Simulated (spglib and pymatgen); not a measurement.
# LuGaPd in Pnma

Space group Pnma (No. 62); a = 6.7506 Å, b = 4.3897 Å, c = 7.5184 Å, α = β = γ = 90.00°

```tsv
atom	site	symmetry	x	y	z
Lu	4c	.m.	0.0135	0.7500	0.2022
Ga	4c	.m.	0.3181	0.2500	0.0780
Pd	4c	.m.	0.2201	0.2500	0.4062
```

In the conventional cell, repeated periodically, the Lu atom at (0.0135, 0.7500, 0.2022) of the first cell is removed; no atom relaxes.

Give the symmetry of the changed crystal and its independent sites.

Monoclinic, point group m (order 2, from 8), Pearson symbol mP11. Sites in one of the equivalent settings:

Space group Pm (No. 6); a = 6.751 Å, b = 4.390 Å, c = 7.518 Å, α = 90.00°, β = 90.00°, γ = 90.00°

```tsv
atom	site	symmetry	x	y	z
Lu	1a	m	0.9865	0.0000	0.7978
Lu	1b	m	0.5135	0.5000	0.2978
Lu	1a	m	0.4865	0.0000	0.7022
Ga	1a	m	0.3181	0.0000	0.0780
Ga	1b	m	0.6819	0.5000	0.9220
Ga	1b	m	0.1819	0.5000	0.5780
Ga	1a	m	0.8181	0.0000	0.4220
Pd	1a	m	0.2201	0.0000	0.4062
Pd	1b	m	0.7799	0.5000	0.5938
Pd	1b	m	0.2799	0.5000	0.9062
Pd	1a	m	0.7201	0.0000	0.0938
```

Coordinates from mp-1103238 of the Materials Project (computed, not measured). Worked out with spglib and pymatgen to 0.01 Å.
